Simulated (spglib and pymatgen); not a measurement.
Eu(Al2Cu)4 in I4/mmm

Space group I4/mmm (No. 139); a = b = 8.7886 Å, c = 5.1121 Å, α = β = γ = 90.00°

| atom | site | symmetry | x | y | z |
|---|---|---|---|---|---|
| Eu | 2a | 4/mmm | 0.0000 | 0.0000 | 0.0000 |
| Al | 8i | m2m. | 0.0000 | 0.3486 | 0.0000 |
| Al | 8j | m2m. | 0.0000 | 0.2217 | 0.5000 |
| Cu | 8f | ..2/m | 0.2500 | 0.2500 | 0.2500 |

The cell is strained by -2 % along [111]; perpendicular directions and fractional coordinates are kept.

Q: What space group results, and how do the sites split?

A: Monoclinic, point group 2/m (order 4, from 16), Pearson symbol mS26. Geometry alone; nothing is said of energy. Sites in one of the equivalent settings:

Space group C2/m (No. 12); a = 5.097 Å, b = 12.429 Å, c = 6.585 Å, α = 90.00°, β = 111.95°, γ = 90.00°

```csv
atom,site,symmetry,x,y,z
Eu,2a,2/m,0.0000,0.0000,0.0000
Al,8j,1,0.1743,0.1743,0.3486
Al,8j,1,0.1109,0.3891,0.2217
Cu,2d,2/m,0.0000,0.5000,0.5000
Cu,4e,-1,0.2500,0.2500,0.0000
Cu,2c,2/m,0.5000,0.5000,0.5000
```

Coordinates from mp-1104923 of the Materials Project (computed, not measured). Worked out with spglib and pymatgen to 0.01 Å.
